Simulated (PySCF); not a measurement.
Gas-phase reaction: GeH3 + C2H3 (vinyl) + 2 CH3 → Ge(CH3)4

Computed with PySCF (xtb for GFN2) and rigid-rotor harmonic-oscillator thermochemistry at 1 bar. † marks an energy on the PBE0/def2-TZVP geometry and frequencies; other levels use their own. 6-31G* has spherical d functions here. Open shells (unrestricted): GeH3 (multiplicity 2), C2H3 (vinyl) (multiplicity 2), CH3 (multiplicity 2); the rest are closed-shell singlets. GFN2 has no spin-polarisation term. B3LYP is the form with VWN-RPA correlation. Ge: all electrons, no relativistic terms. GeH3: computed as isolated molecules; such fragments, hydroxides, amides, oligomers or adducts are transient or little studied in the gas. The harmonic model lacks anharmonicity and excited electronic states, which grow with temperature; levels with a mode under 35 cm⁻¹ are left out. Internal rotation in Ge(CH3)4 is treated as a harmonic vibration of one conformer, which makes the entropy rough.

```csv
level,"ΔE electronic, kJ","ΔH°(298 K), kJ","ΔS°(298 K), J/K","ΔG°(2500 K), kJ"
B3LYP/6-31G*,-928,-861,-475,280
B3LYP/def2-TZVP†,-907,-842,-475,292
BLYP/def2-TZVP†,-877,-813,-475,322
GFN2-xTB,-1062,-989,-464,130
PBE/def2-SVP,-974,-910,-475,223
PBE/def2-TZVP†,-959,-895,-475,240
PBE0/def2-TZVP,-965,-900,-475,234
r2SCAN/def2-TZVP†,-928,-864,-475,271
LDA/def2-TZVP†,-1128,-1063,-475,71
```
ΔH° is lowest at LDA/def2-TZVP† and highest at BLYP/def2-TZVP†. No reference value is set beside these.
